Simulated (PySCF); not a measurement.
Gas-phase reaction: InF + 2 InCl₂ → ClF + 3 InCl

Method: PySCF energies plus ideal-gas RRHO corrections (1 bar). † marks an energy on the PBE0/def2-TZVP geometry and frequencies; other levels use their own. CCSD(T) freezes the core. Open shells (unrestricted): InCl₂ (multiplicity 2); the rest are closed-shell singlets. B3LYP is the form with VWN-RPA correlation. In: scalar-relativistic def2 core potential, no spin-orbit coupling. InCl₂: computed as isolated molecules; such fragments, hydroxides, amides, oligomers or adducts are transient or little studied in the gas. CCSD(T) isn't extrapolated to the basis-set limit; its ΔH°(298 K) is 219.4 kJ in def2-SVP and 195.5 kJ in def2-TZVPP. The harmonic model lacks anharmonicity and excited electronic states, which grow with temperature; levels with a mode under 35 cm⁻¹ are left out. Soft modes under 120 cm⁻¹ make the harmonic entropy rough for InCl₂.

```csv
level,"ΔE electronic, kJ","ΔH°(298 K), kJ","ΔS°(298 K), J/K","ΔG°(1400 K), kJ"
B3LYP/def2-TZVP†,175,174,98,42
BLYP/def2-TZVP†,158,157,98,25
CCSD(T)/def2-SVP†,220,219,98,87
PBE/def2-SVP,194,194,95,65
PBE0/def2-SVP†,211,211,98,78
ωB97X-V/def2-TZVP†,210,209,98,77
```
ΔH° is lowest at BLYP/def2-TZVP† and highest at CCSD(T)/def2-SVP†. No reference value is set beside these.
